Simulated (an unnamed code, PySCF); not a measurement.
(1-fluorocyclopropyl)methanol (C4H7FO), SMILES C1(CC1)(F)CO. Atoms are numbered in the order given.

```xyz
13

O      1.8879     0.8130    -0.4704
C      1.0337    -0.2935    -0.6636
C     -0.3051    -0.0847    -0.0079
F     -0.9260     1.0226    -0.5704
C     -1.2013    -1.1967     0.4234
C     -0.5453    -0.2879     1.4497
H      1.3929     1.5926    -0.7690
H      0.8693    -0.5049    -1.7399
H      1.5277    -1.1714    -0.2218
H     -2.2695    -1.0541     0.2427
H     -0.8474    -2.2264     0.3178
H      0.2753    -0.6749     2.0597
H     -1.1860     0.4457     1.9447
```
Charge 0, spin multiplicity 1.

The structure is a stationary point at TPSSh-D3(BJ)/def2-SVP. One conformer was computed; it need not be the lowest.

Two levels are set side by side: PBE-D3(BJ)/def2-SVP (unnamed code) and TPSSh-D3(BJ)/def2-SVP (PySCF). Each level has its own optimised geometry; the coordinates shown are those of the second. Frequencies come from the Hessian of PySCF at each geometry. Differences are taken from unrounded values.

```tsv
quantity	TPSSh-D3(BJ)
mean bond length (Å)	1.258
bond O1–C2 (Å)	1.411
bond C2–C3 (Å)	1.505
bond C3–F4 (Å)	1.389
bond C3–C5 (Å)	1.492
bond C3–C6 (Å)	1.491
bond C5–C6 (Å)	1.520
bond O1–H7 (Å)	0.971
bond C2–H8 (Å)	1.109
bond C2–H9 (Å)	1.100
bond C5–H10 (Å)	1.093
bond C5–H11 (Å)	1.094
bond C6–H12 (Å)	1.093
bond C6–H13 (Å)	1.093
highest harmonic wavenumber (cm⁻¹)	3763
mean harmonic wavenumber (cm⁻¹)	1413
zero-point energy (kcal/mol)	66.67
```

Task: What does PBE-D3(BJ) give, and how far is it from TPSSh-D3(BJ)? (Estimate from the structure and the level; the computed values follow.)

Result: 
```tsv
quantity	PBE-D3(BJ)	PBE-D3(BJ) minus TPSSh-D3(BJ)
mean bond length (Å)	1.265	0.006
bond O1–C2 (Å)	1.412	0.001
bond C2–C3 (Å)	1.508	0.003
bond C3–F4 (Å)	1.392	0.004
bond C3–C5 (Å)	1.497	0.005
bond C3–C6 (Å)	1.497	0.006
bond C5–C6 (Å)	1.525	0.005
bond O1–H7 (Å)	0.976	0.006
bond C2–H8 (Å)	1.120	0.011
bond C2–H9 (Å)	1.109	0.009
bond C5–H10 (Å)	1.101	0.008
bond C5–H11 (Å)	1.102	0.008
bond C6–H12 (Å)	1.101	0.008
bond C6–H13 (Å)	1.101	0.008
highest harmonic wavenumber (cm⁻¹)	3687	-76
mean harmonic wavenumber (cm⁻¹)	1376	-38
zero-point energy (kcal/mol)	64.90	-1.78
```

GGA bonds tend to be longer and softer than those of functionals with exact exchange. Differences between two approximate levels are no errors against the true value.
